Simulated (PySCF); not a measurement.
Gas-phase reaction: 3 SiCl4 + 4 Si2H6 = 4 H3SiSiCl3 + 3 SiH4

Method: PySCF energies plus ideal-gas RRHO corrections (1 bar). † marks an energy on the PBE0/def2-TZVP geometry and frequencies; other levels use their own. MP2 and CCSD(T) freeze the core. 6-31G* has spherical d functions here. All species are closed-shell singlets. H3SiSiCl3: computed as isolated molecules; such fragments, hydroxides, amides, oligomers or adducts are transient or little studied in the gas. MP2 isn't extrapolated to the basis-set limit; its ΔH°(298 K) is -8.4 kJ in def2-SVP and -23.8 kJ in def2-TZVPP. CCSD(T) isn't extrapolated to the basis-set limit. The harmonic model lacks anharmonicity and excited electronic states, which grow with temperature; levels with a mode under 35 cm⁻¹ are left out. Internal rotation in Si2H6, H3SiSiCl3 is treated as a harmonic vibration of one conformer, which makes the entropy rough.

| level | ΔE electronic, kJ | ΔH°(298 K), kJ | ΔS°(298 K), J/K | ΔG°(1400 K), kJ |
|---|---|---|---|---|
| BLYP/def2-TZVP† | -33 | -30 | 28 | -70 |
| CCSD(T)/def2-SVP† | -10 | -7 | 28 | -48 |
| HF/6-31G* | -46 | -42 | 23 | -75 |
| M06-2X/def2-TZVP† | -34 | -31 | 28 | -71 |
| MP2/def2-TZVPP† | -27 | -24 | 28 | -64 |
| PBE0/def2-SVP† | -13 | -10 | 28 | -50 |
| PBE0/def2-TZVP | -16 | -13 | 28 | -53 |
| LDA/def2-TZVP† | -15 | -12 | 28 | -52 |
| ωB97M-V/def2-TZVP† | -25 | -22 | 28 | -62 |
ΔH° is lowest at HF/6-31G* and highest at CCSD(T)/def2-SVP†. No reference value is set beside these.
